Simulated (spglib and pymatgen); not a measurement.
Space group Pnma (No. 62); a = 5.745 Å, b = 4.186 Å, c = 11.400 Å, α = 90.00°, β = 90.00°, γ = 90.00°

| atom | site | symmetry | x | y | z |
|---|---|---|---|---|---|
| Sr | 4c | .m. | 0.1196 | 0.2500 | 0.6436 |
| Ni | 4c | .m. | 0.1000 | 0.2500 | 0.9564 |
| Ge | 4c | .m. | 0.3649 | 0.2500 | 0.3716 |

Q: List all atoms of the conventional cell.

A: 12 atoms, in fractional coordinates:

```tsv
atom	x	y	z
Sr	0.1196	0.2500	0.6436
Sr	0.3804	0.7500	0.1436
Sr	0.6196	0.2500	0.8564
Sr	0.8804	0.7500	0.3564
Ni	0.1000	0.2500	0.9564
Ni	0.4000	0.7500	0.4564
Ni	0.6000	0.2500	0.5436
Ni	0.9000	0.7500	0.0436
Ge	0.1351	0.7500	0.8716
Ge	0.3649	0.2500	0.3716
Ge	0.6351	0.7500	0.6284
Ge	0.8649	0.2500	0.1284
```

Coordinates from mp-1102589 of the Materials Project (computed, not measured). Worked out with spglib and pymatgen to 0.01 Å.
